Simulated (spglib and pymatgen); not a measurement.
## ErSi3Ni5 in Pnma

Space group Pnma (No. 62); a = 18.672 Å, b = 3.779 Å, c = 6.647 Å, α = 90.00°, β = 90.00°, γ = 90.00°

```
atom  site  symmetry       x       y       z
----  ----  --------  ------  ------  ------
Er      4c       .m.  0.1441  0.2500  0.8777
Si      4c       .m.  0.4150  0.2500  0.0869
Si      4c       .m.  0.2376  0.2500  0.3788
Si      4c       .m.  0.0754  0.7500  0.1531
Ni      4c       .m.  0.2002  0.7500  0.1841
Ni      4c       .m.  0.4946  0.2500  0.3685
Ni      4c       .m.  0.0138  0.2500  0.6181
Ni      4c       .m.  0.1145  0.2500  0.3566
Ni      4c       .m.  0.2943  0.2500  0.0708
```

**Question.** Generate every atomic position in the conventional cell.

**Answer.** 36 atoms, in fractional coordinates:

```json
[
 {"atom": "Er", "x": "0.1441", "y": "0.2500", "z": "0.8777"},
 {"atom": "Er", "x": "0.3559", "y": "0.7500", "z": "0.3777"},
 {"atom": "Er", "x": "0.6441", "y": "0.2500", "z": "0.6223"},
 {"atom": "Er", "x": "0.8559", "y": "0.7500", "z": "0.1223"},
 {"atom": "Si", "x": "0.0850", "y": "0.7500", "z": "0.5869"},
 {"atom": "Si", "x": "0.4150", "y": "0.2500", "z": "0.0869"},
 {"atom": "Si", "x": "0.5850", "y": "0.7500", "z": "0.9131"},
 {"atom": "Si", "x": "0.9150", "y": "0.2500", "z": "0.4131"},
 {"atom": "Si", "x": "0.2376", "y": "0.2500", "z": "0.3788"},
 {"atom": "Si", "x": "0.2624", "y": "0.7500", "z": "0.8788"},
 {"atom": "Si", "x": "0.7376", "y": "0.2500", "z": "0.1212"},
 {"atom": "Si", "x": "0.7624", "y": "0.7500", "z": "0.6212"},
 {"atom": "Si", "x": "0.0754", "y": "0.7500", "z": "0.1531"},
 {"atom": "Si", "x": "0.4246", "y": "0.2500", "z": "0.6531"},
 {"atom": "Si", "x": "0.5754", "y": "0.7500", "z": "0.3469"},
 {"atom": "Si", "x": "0.9246", "y": "0.2500", "z": "0.8469"},
 {"atom": "Ni", "x": "0.2002", "y": "0.7500", "z": "0.1841"},
 {"atom": "Ni", "x": "0.2998", "y": "0.2500", "z": "0.6841"},
 {"atom": "Ni", "x": "0.7002", "y": "0.7500", "z": "0.3159"},
 {"atom": "Ni", "x": "0.7998", "y": "0.2500", "z": "0.8159"},
 {"atom": "Ni", "x": "0.0054", "y": "0.7500", "z": "0.8685"},
 {"atom": "Ni", "x": "0.4946", "y": "0.2500", "z": "0.3685"},
 {"atom": "Ni", "x": "0.5054", "y": "0.7500", "z": "0.6315"},
 {"atom": "Ni", "x": "0.9946", "y": "0.2500", "z": "0.1315"},
 {"atom": "Ni", "x": "0.0138", "y": "0.2500", "z": "0.6181"},
 {"atom": "Ni", "x": "0.4862", "y": "0.7500", "z": "0.1181"},
 {"atom": "Ni", "x": "0.5138", "y": "0.2500", "z": "0.8819"},
 {"atom": "Ni", "x": "0.9862", "y": "0.7500", "z": "0.3819"},
 {"atom": "Ni", "x": "0.1145", "y": "0.2500", "z": "0.3566"},
 {"atom": "Ni", "x": "0.3855", "y": "0.7500", "z": "0.8566"},
 {"atom": "Ni", "x": "0.6145", "y": "0.2500", "z": "0.1434"},
 {"atom": "Ni", "x": "0.8855", "y": "0.7500", "z": "0.6434"},
 {"atom": "Ni", "x": "0.2057", "y": "0.7500", "z": "0.5708"},
 {"atom": "Ni", "x": "0.2943", "y": "0.2500", "z": "0.0708"},
 {"atom": "Ni", "x": "0.7057", "y": "0.7500", "z": "0.9292"},
 {"atom": "Ni", "x": "0.7943", "y": "0.2500", "z": "0.4292"}
]
```

Coordinates from mp-1204590 of the Materials Project (computed, not measured). By spglib and pymatgen, symprec 0.01 Å.
